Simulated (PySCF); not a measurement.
Gas-phase reaction: 2 GaOH + 6 F + H₂ = 2 GaF₃ + 2 H₂O

Computed with PySCF (xtb for GFN2) and rigid-rotor harmonic-oscillator thermochemistry at 1 bar. † marks an energy on the PBE0/def2-TZVP geometry and frequencies; other levels use their own. MP2 and CCSD(T) freeze the core. Open shells (unrestricted): F (multiplicity 2); the rest are closed-shell singlets. GFN2 has no spin-polarisation term. Spin-orbit splitting is ignored; it lowers the true energy and changes the entropy of F. Ga: all electrons, no relativistic terms. GaOH: computed as isolated molecules; such fragments, hydroxides, amides, oligomers or adducts are transient or little studied in the gas. MP2 isn't extrapolated to the basis-set limit. CCSD(T) isn't extrapolated to the basis-set limit. Warning, point group unlike the PBE0 one: GaOH (GFN2-xTB).

```
level               ΔH°(298 K), kJ
------------------  --------------
BLYP/def2-TZVP†                ___
CCSD(T)/def2-SVP†            -2288
GFN2-xTB                     -2135
M06-2X/def2-TZVP†            -2432
MP2/def2-SVP†                  ___
MP2/def2-TZVPP†                ___
PBE/def2-TZVP†               -2459
r2SCAN/def2-TZVP†            -2414
ωB97M-V/def2-TZVP†           -2379
ωB97X-V/def2-TZVP†             ___
```

Problem. What belongs in the gaps?

Solution. 
- BLYP/def2-TZVP†, ΔH°(298 K), kJ: -2355
- MP2/def2-SVP†, ΔH°(298 K), kJ: -2478
- MP2/def2-TZVPP†, ΔH°(298 K), kJ: -2587
- ωB97X-V/def2-TZVP†, ΔH°(298 K), kJ: -2410
